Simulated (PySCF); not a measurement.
Gas-phase reaction: SeO2 + GeO2 → GeSe + 4 O

Method: PySCF energies plus ideal-gas RRHO corrections (1 bar). † marks an energy on the PBE0/def2-TZVP geometry and frequencies; other levels use their own. MP2 freezes the core. 6-31G* has spherical d functions here. Open shells (unrestricted): O (multiplicity 3, electronic degeneracy 9); the rest are closed-shell singlets. Spin-orbit splitting is ignored; it lowers the true energy and changes the entropy of O. B3LYP is the form with VWN-RPA correlation. Ge, Se: all electrons, no relativistic terms. GeO2: computed as isolated molecules; such fragments, hydroxides, amides, oligomers or adducts are transient or little studied in the gas. MP2 isn't extrapolated to the basis-set limit; its ΔH°(298 K) is 1253.3 kJ in def2-SVP and 1451.4 kJ in def2-TZVPP. The harmonic model lacks anharmonicity and excited electronic states, which grow with temperature; levels with a mode under 35 cm⁻¹ are left out.

ΔH° and ΔS° at 298 K: B3LYP/6-31G* 1176 kJ, 385 J/K; B3LYP/def2-TZVP† 1268 kJ, 388 J/K; HF/6-31G* 118 kJ, 389 J/K; MP2/def2-TZVPP† 1451 kJ, 388 J/K; PBE/def2-SVP 1447 kJ, 385 J/K.

Q: With the heat capacities included, give log10 K (1 bar) at 500, 600, 800, 1800, 2500 K from B3LYP/6-31G*, B3LYP/def2-TZVP†, HF/6-31G*, MP2/def2-TZVPP†, PBE/def2-SVP.

A: 
```tsv
T (K)	B3LYP/6-31G*	B3LYP/def2-TZVP†	HF/6-31G*	MP2/def2-TZVPP†	PBE/def2-SVP
500	-102.6	-112.1	8.2	-131.2	-131.0
600	-82.1	-89.9	10.3	-105.9	-105.7
800	-56.3	-62.2	13.1	-74.1	-74.1
1800	-13.3	-15.8	17.7	-21.1	-21.2
2500	-3.7	-5.4	18.8	-9.2	-9.4
```
